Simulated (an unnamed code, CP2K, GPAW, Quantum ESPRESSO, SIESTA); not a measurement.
**TiP₄W₃ (P1, 8 atoms in the cell) computed with different codes at matched settings**

Self-consistent single point, at a second geometry (lattice scaled by 0.98). First geometry:

```
TiP4W3
1.0
    5.75230     0.00000     0.00000
    0.00000     3.28020     0.00000
   -0.02049     0.00000     6.29905
Ti P W
1 4 3
Direct
  0.51146   0.49588   0.69697
  0.68463   0.49597   0.06738
  0.19430   0.49915   0.43539
  0.30587   0.00284   0.93062
  0.82093   0.99606   0.56276
  0.00384   0.50342   0.80659
  0.48851   0.01128   0.31413
  0.99047   0.99540   0.18613
```

Shared settings, as the unnamed code writes them: kpoints.mp_grid.grid = 3 5 3; scf.occupations.method = gaussian; scf.occupations.width = 0.272 eV. Potentials and cutoffs stand in the table.

```json
[
 {"code": "unnamed code", "model": "PBEsol, PAW files made with PBE", "ΔF from the first geometry (meV/atom)": "2.5", "pressure (GPa)": "8.03", "largest force (eV/Å)": "0.880", "cutoff": "default"},
 {"code": "CP2K", "model": "PBEsol, GPW, DZVP-MOLOPT-SR-GTH basis, GTH-PBE potentials (GTH_POTENTIALS)", "ΔF from the first geometry (meV/atom)": "8.2", "pressure (GPa)": "9.18", "largest force (eV/Å)": "0.903", "cutoff": "grid 600 Ry"},
 {"code": "GPAW", "model": "PBEsol, GPAW PAW datasets PBEsol (made by gpaw-setup)", "ΔF from the first geometry (meV/atom)": "4.9", "pressure (GPa)": "8.51", "largest force (eV/Å)": "0.886", "cutoff": "800 eV"},
 {"code": "SIESTA", "model": "GGA PBEsol, numerical atomic orbitals TZP, PseudoDojo PBEsol standard norm-conserving potentials (rewritten from UPF to PSML)", "ΔF from the first geometry (meV/atom)": "-0.8", "pressure (GPa)": "7.55", "largest force (eV/Å)": "0.856", "cutoff": "grid 400 Ry"},
 {"code": "Quantum ESPRESSO", "model": "PBEsol, GBRV 1.5 ultrasoft (PBESOL) pseudopotentials", "ΔF from the first geometry (meV/atom)": "3.3", "pressure (GPa)": "7.96", "largest force (eV/Å)": "0.883", "cutoff": "50 Ry"}
]
```

Size of the force on each atom (eV/Å): Sizes of forces hide their directions.

```
code                Ti1     P2     P3     P4     P5     W6     W7     W8
----------------  -----  -----  -----  -----  -----  -----  -----  -----
unnamed           0.651  0.318  0.571  0.623  0.813  0.703  0.880  0.539
CP2K              0.684  0.339  0.577  0.632  0.815  0.770  0.903  0.494
GPAW              0.663  0.329  0.584  0.609  0.815  0.724  0.886  0.528
SIESTA            0.669  0.316  0.578  0.710  0.814  0.590  0.856  0.615
Quantum ESPRESSO  0.650  0.317  0.575  0.638  0.813  0.698  0.883  0.547
```

On the unnamed code's run: spin-orbit coupling is off. Spin polarisation is off, so a magnetic state, if there is one, cannot be reached.

The spread over the programs that give each value: ΔF from the first geometry within 9.0 meV/atom; pressure within 1.63 GPa; largest force within 0.047 eV/Å.

CP2K and SIESTA use small atom-centred bases, whose incompleteness enters pressures, forces and empty levels differently from a plane-wave cutoff. The unnamed code's pressure is given at a fixed set of plane waves, as the other plane-wave codes print theirs; with its correction for the finite basis it is 8.08 GPa. In the pressure, CP2K (by 1.15) lies more than 1 GPa from the median of the plane-wave programs. In the force vectors, CP2K (by 0.084) and SIESTA (by 0.149) lie more than 0.08 eV/Å from the median of the plane-wave programs.

The shared mesh is coarse (it stands for a supercell whose shortest vector is 16 Å), so the values are not converged in it.

The starting cell comes from a database of computed structures (which also holds hypothetical and non-ambient phases and stackings), without a prior relaxation at this level. Its atoms were displaced at random from the sites of space group no. 6. For this run, on top of that: lattice scaled by 0.98.

Left out of this page: Elk (not drawn, or without a comparable value).

Keys are those of the unnamed code.
